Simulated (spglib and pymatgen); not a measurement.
## Ba2CuP2O9 structure problem

Space group P2₁/m (No. 11); a = 8.490 Å, b = 5.822 Å, c = 9.047 Å, α = 90.00°, β = 112.20°, γ = 90.00°

| atom | site | symmetry | x | y | z |
|---|---|---|---|---|---|
| Ba | 2e | m | 0.2091 | 0.2500 | 0.0936 |
| Ba | 2e | m | 0.8032 | 0.2500 | 0.2820 |
| Cu | 2d | -1 | 0.5000 | 0.5000 | 0.5000 |
| P | 2e | m | 0.4921 | 0.7500 | 0.1872 |
| P | 2e | m | 0.0579 | 0.7500 | 0.3026 |
| O | 4f | 1 | 0.4944 | 0.0248 | 0.7094 |
| O | 2e | m | 0.3187 | 0.7500 | 0.0485 |
| O | 2e | m | 0.3586 | 0.2500 | 0.8685 |
| O | 4f | 1 | 0.0191 | 0.5337 | 0.1949 |
| O | 2e | m | 0.2419 | 0.7500 | 0.4319 |
| O | 2e | m | 0.0565 | 0.2500 | 0.5967 |
| O | 2e | m | 0.3674 | 0.2500 | 0.4351 |

Q: List the spots of the zero-order Laue zone for the beam along [112].

A: one of each Friedel pair, out to 0.76 1/Å (kinematic intensities, thin crystal, no double diffraction; above 0.5 % of the strongest):

```csv
hkl,g (1/Å),d (Å),I (%)
1 -1 0,0.214,4.679,1.1
1 1 -1,0.220,4.543,14
2 0 -1,0.237,4.224,45
0 2 -1,0.364,2.750,17
3 -1 -1,0.394,2.540,1.2
3 1 -2,0.404,2.475,1.1
2 -2 0,0.427,2.339,100
2 2 -2,0.440,2.271,6.8
4 0 -2,0.473,2.112,36
1 -3 1,0.554,1.804,21
4 -2 -1,0.588,1.702,13
4 2 -3,0.606,1.650,15
5 -1 -2,0.613,1.630,0.6
6 0 -3,0.710,1.408,1.6
0 4 -2,0.727,1.375,1.4
2 -4 1,0.758,1.320,5.5
```

Coordinates from mp-1192522 of the Materials Project (computed, not measured). Analysis: spglib and pymatgen, 0.01 Å.
